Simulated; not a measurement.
## A series of runs on a (001) slab of YN (parent structure as set up here; 6 atoms in the cell)

```xyz
6
Lattice="3.6243 0.0000 0.0000 -1.8122 3.1388 0.0000 0.0000 0.0000 18.9193" Properties=species:S:1:pos:R:3 pbc="T T T"
Y      2.6088     0.0000    10.1516
Y      2.3199     2.2593     7.3839
Y      0.5078     0.8795    12.9193
N      1.7719     0.0000     6.0000
N      2.7384     1.5345    11.5354
N      0.9262     1.6042     8.7677
```

Base run A: PBE, self-consistent single point.

Its settings: basis.ecutwfc = 30.9 Ry; kpoints.mp_grid.grid = 9 9 1; hamiltonian.xc = pbe; hamiltonian.pseudopotentials = {kind: paw}, with the files named one by one; scf.occupations.method = fermi_dirac; scf.occupations.width = 0.0037 Ry.

The starting cell was generated: these elements placed on a structure prototype, without a prior relaxation; it need not be a known phase or ordering of this composition. The slab is cut from that crystal, and its faces are unrelaxed. Spin polarisation is off, though cut faces can carry moments; the slab shows no gap. The two faces of this cut differ, and no dipole correction was used. In the base run, forces exceed 1 eV/Å.

ΔF is the free energy per atom less that of run A. A dash stands where there is no value to compare (another energy zero or no entropy term, no result, no spin, no clean gap, or a mesh too coarse for one). Total energies depend on the potentials, the functional and any Hubbard or dispersion term, so they are compared only between runs that share all of them.

Run A gave: largest force (eV/Å) 4.317.

Runs:
- B: basis.ecutwfc: 30.9 Ry → default (870 eV); hamiltonian.pseudopotentials: {kind: paw}, with the files named one by one → {kind: paw, source: dft}
- C: basis.ecutwfc: 30.9 Ry → default (900 eV); hamiltonian.pseudopotentials: {kind: paw}, with the files named one by one → {kind: paw, level: accurate}
- D: basis.ecutwfc: 30.9 Ry → default (1240 eV); hamiltonian.pseudopotentials: {kind: paw}, with the files named one by one → {kind: nc, source: dft}
- E: basis.ecutwfc: 30.9 Ry → default (420 eV); hamiltonian.pseudopotentials: {kind: paw}, with the files named one by one → {kind: paw} (the program's default PAW files)

Question: What does run D change against A?

Answer: The largest force goes from 4.317 to 4.332 eV/Å.

| run | ΔF (meV/atom) | largest force (eV/Å) |
|---|---|---|
| A | 0.00 | 4.317 |
| B | – | 4.321 |
| C | – | 4.321 |
| D | – | 4.332 |
| E | 0.03 | 4.317 |

Keys are those of the program.
